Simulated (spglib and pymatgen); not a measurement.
Space group I-42m (No. 121); a = 5.4674 Å, b = 5.4674 Å, c = 11.6669 Å, α = 90.00°, β = 90.00°, γ = 90.00°

```csv
atom,site,symmetry,x,y,z
Mn,2b,-42m,0.0000,0.0000,0.5000
Ga,4d,-4..,0.0000,0.5000,0.2500
Se,8i,..m,0.2314,0.2314,0.1242
```

In the conventional cell, repeated periodically, the Ga atom at (0.0000, 0.5000, 0.2500) of the first cell is removed; no atom relaxes.

Problem. Which space group has the crystal after this change?

Solution. Tetragonal, point group -4 (order 4, from 8), Pearson symbol tP13. Sites in one of the equivalent settings:

Space group P-4 (No. 81); a = 5.4674 Å, b = 5.4674 Å, c = 11.6669 Å, α = 90.00°, β = 90.00°, γ = 90.00°

| atom | site | symmetry | x | y | z |
|---|---|---|---|---|---|
| Mn | 2g | 2.. | 0.5000 | 0.0000 | 0.2500 |
| Ga | 1a | -4.. | 0.0000 | 0.0000 | 0.0000 |
| Se | 4h | 1 | 0.2314 | 0.2686 | 0.1258 |
| Ga | 1b | -4.. | 0.0000 | 0.0000 | 0.5000 |
| Ga | 1d | -4.. | 0.5000 | 0.5000 | 0.5000 |
| Se | 4h | 1 | 0.2686 | 0.2314 | 0.6258 |

Coordinates from mp-1078002 of the Materials Project (computed, not measured). (spglib and pymatgen; tolerance 0.01 Å.)
